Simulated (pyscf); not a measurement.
silanol (HO–SiH₃) + Br–SnH₃ → H₃Si–O–SnH₃ + hydrogen bromide (HBr) (four-centre exchange; singlet surface; H–O, Br–Sn broken, O–Sn, Br–H formed). Optimised with ωB97X-D3(BJ)/def2-SVP in PySCF. Energies in kJ/mol from the separated reactants.

```json
[
 {"level": "PBE/def2-TZVP", "barrier": "59.4", "reaction energy": "+73.6"},
 {"level": "r²SCAN/def2-TZVP", "barrier": "(withheld)", "reaction energy": "(withheld)"},
 {"level": "PBE0-D3(BJ)/def2-TZVP", "barrier": "(withheld)", "reaction energy": "+77.1"},
 {"level": "M06-2X/def2-TZVP", "barrier": "53.4", "reaction energy": "+70.2"},
 {"level": "ωB97M-D3(BJ)/def2-TZVP", "barrier": "67.2", "reaction energy": "+70.2"},
 {"level": "HF/def2-TZVP", "barrier": "119.4", "reaction energy": "+78.6"}
]
```

Complete the blanks.


- r²SCAN/def2-TZVP, barrier: 55.7
- r²SCAN/def2-TZVP, reaction energy: +71.6
- PBE0-D3(BJ)/def2-TZVP, barrier: 59.1

On the reactant side the descent ends in a complex (not fully relaxed), 22.1 kJ/mol under the separated species and 90.5 kJ/mol under the saddle at ωB97X-D3(BJ)/def2-TZVP. On the product side the descent ends in a complex, 26.8 kJ/mol under the separated species and 14.7 kJ/mol under the saddle at ωB97X-D3(BJ)/def2-TZVP. At PBE, r²SCAN, PBE0-D3(BJ), M06-2X, ωB97M-D3(BJ) the saddle lies under the separated products, which points to a path from their complex (located at ωB97X-D3(BJ) alone), and parting the products costs more than the saddle. This is the saddle that the search found; another between the same sides may lie lower. Elements up to Kr have no core potential and no relativistic terms here. Elements past Kr carry the def2 core potentials, without spin-orbit coupling.
